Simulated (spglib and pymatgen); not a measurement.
RbNb4Cl11: one structure

An unreduced description of a crystal follows.

```yaml
crystal:
  lattice:
    - [-2.37713, 6.02976, 7.23759]
    - [-4.46751, -0.25574, 5.08489]
    - [9.12869, -13.27215, 7.35280]
  atoms:
    - { symbol: Cl, position: [0.12357, 0.00162, 0.13649] }
    - { symbol: Cl, position: [0.43387, 0.39502, 0.46609] }
    - { symbol: Cl, position: [0.11777, 0.37502, 0.63649] }
    - { symbol: Cl, position: [0.27697, 0.84822, 0.79569] }
    - { symbol: Cl, position: [0.53567, 0.05592, 0.80149] }
    - { symbol: Cl, position: [0.62357, 0.86922, 0.63649] }
    - { symbol: Cl, position: [0.20027, 0.20232, 0.46609] }
    - { symbol: Cl, position: [0.61777, 0.50742, 0.13649] }
    - { symbol: Cl, position: [0.77697, 0.71582, 0.29569] }
    - { symbol: Cl, position: [0.03327, 0.63422, 0.79909] }
    - { symbol: Cl, position: [0.93387, 0.85522, 0.96609] }
    - { symbol: Cl, position: [0.86727, 0.08322, 0.63309] }
    - { symbol: Cl, position: [0.36487, 0.66152, 0.63069] }
    - { symbol: Cl, position: [0.03567, 0.99072, 0.30149] }
    - { symbol: Cl, position: [0.36727, 0.30022, 0.13309] }
    - { symbol: Cl, position: [0.46667, 0.32242, 0.96609] }
    - { symbol: Cl, position: [0.70027, 0.51512, 0.96609] }
    - { symbol: Cl, position: [0.28277, 0.21002, 0.29569] }
    - { symbol: Cl, position: [0.78277, 0.34242, 0.79569] }
    - { symbol: Cl, position: [0.96667, 0.86222, 0.46609] }
    - { symbol: Cl, position: [0.86487, 0.72672, 0.13069] }
    - { symbol: Cl, position: [0.53327, 0.41722, 0.29909] }
    - { symbol: Nb, position: [0.23657, 0.57242, 0.71609] }
    - { symbol: Nb, position: [0.59127, 0.33672, 0.85709] }
    - { symbol: Nb, position: [0.73657, 0.07242, 0.21609] }
    - { symbol: Nb, position: [0.66397, 0.14502, 0.71609] }
    - { symbol: Nb, position: [0.30927, 0.38072, 0.57509] }
    - { symbol: Nb, position: [0.09127, 0.59872, 0.35709] }
    - { symbol: Nb, position: [0.16397, 0.64502, 0.21609] }
    - { symbol: Nb, position: [0.80927, 0.11872, 0.07509] }
    - { symbol: Rb, position: [0.20027, 0.12412, 0.96609] }
    - { symbol: Rb, position: [0.70027, 0.59332, 0.46609] }
```

### Question
Find the space group, the conventional cell and the occupied Wyckoff positions.

### Answer
Orthorhombic, point group mmm, Pearson symbol oP32; the primitive cell holds 32 atoms. Sites, in one of the equivalent choices of origin:

Space group Pmma (No. 51); a = 16.280 Å, b = 6.965 Å, c = 6.773 Å, α = 90.00°, β = 90.00°, γ = 90.00°

| atom | site | symmetry | x | y | z |
|---|---|---|---|---|---|
| Rb | 2f | mm2 | 0.7500 | 0.5000 | 0.0154 |
| Nb | 4h | .2. | 0.5000 | 0.2137 | 0.5000 |
| Nb | 4i | .m. | 0.1410 | 0.0000 | 0.3810 |
| Cl | 4k | m.. | 0.2500 | 0.2336 | 0.5199 |
| Cl | 2e | mm2 | 0.2500 | 0.0000 | 0.0936 |
| Cl | 4j | .m. | 0.0830 | 0.5000 | 0.6415 |
| Cl | 4i | .m. | 0.0854 | 0.0000 | 0.7174 |
| Cl | 8l | 1 | 0.0796 | 0.2529 | 0.1838 |

Structure: Materials Project mp-30107, relaxed with DFT. (spglib and pymatgen; tolerance 0.01 Å.)
